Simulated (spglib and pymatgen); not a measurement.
```cif
data_Ir3P3Sc3
_chemical_formula_sum 'Sc3 P3 Ir3'
_space_group_name_H-M_alt 'P-62m'
_space_group_IT_number 189
_space_group_name_Hall 'P -6 -2'
_cell_length_a 6.34635
_cell_length_b 6.34635
_cell_length_c 3.91413
_cell_angle_alpha 90.000
_cell_angle_beta 90.000
_cell_angle_gamma 120.000
loop_
_atom_site_label
_atom_site_type_symbol
_atom_site_symmetry_multiplicity
_atom_site_Wyckoff_symbol
_atom_site_fract_x
_atom_site_fract_y
_atom_site_fract_z
_atom_site_occupancy
Sc1 Sc 3 g 0.58053 0.58053 0.50000 1
P1 P 2 c 0.33333 0.66667 0.00000 1
P2 P 1 b 0.00000 0.00000 0.50000 1
Ir1 Ir 3 f 0.24966 0.24966 0.00000 1
```

Q: How many optical modes are there at Γ, of which symmetry, and which show in IR and Raman spectra?

A: Point group -6m2, 9 atoms in the primitive cell, 27 modes. Γ = 2A1' + 2A2' + 7E' + A1'' + 4A2'' + 2E''. Acoustic: E' + A2''. IR active: 6E' + 3A2''. Raman active: 2A1' + 6E' + 2E''. Silent: 2A2' + A1''. (Labels as in phonopy's character tables, standard setting.)

Structure: Materials Project mp-1080665, relaxed with DFT. Worked out with spglib and pymatgen to 0.01 Å.
